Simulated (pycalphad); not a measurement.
Source of the numbers: pycalphad with the COST 507 light-alloy database (1999); pressure 1 atm. No gas phase is included, though pure Al would boil below 2777 °C. The database dates from 1999; later assessments differ in places, in temperatures and in the compounds included. Diffusion is slow at the low end, where real alloys seldom reach equilibrium.

## W-63.5Al (at.%): equilibrium cooling sequence

```json
[
 {"T (°C)": "2476.8", "phases above": "liquid", "phases below": "bcc + liquid"},
 {"T (°C)": "1652.5", "phases above": "bcc + liquid", "phases below": "AL2W + bcc"},
 {"T (°C)": "1329.5", "phases above": "AL2W + bcc", "phases below": "AL7W3 + bcc"},
 {"T (°C)": "1306.9", "phases above": "AL7W3 + bcc", "phases below": "AL77W23 + bcc"},
 {"T (°C)": "1297.9", "phases above": "AL77W23 + bcc", "phases below": "AL4W + bcc"}
]
```

Changes were sought between steps of 75 K, so a narrower field can be missed.

Database names, with the compositions (at.%) that they take in these runs: AL2W: Al 67 W 33; AL4W: Al 80 W 20.
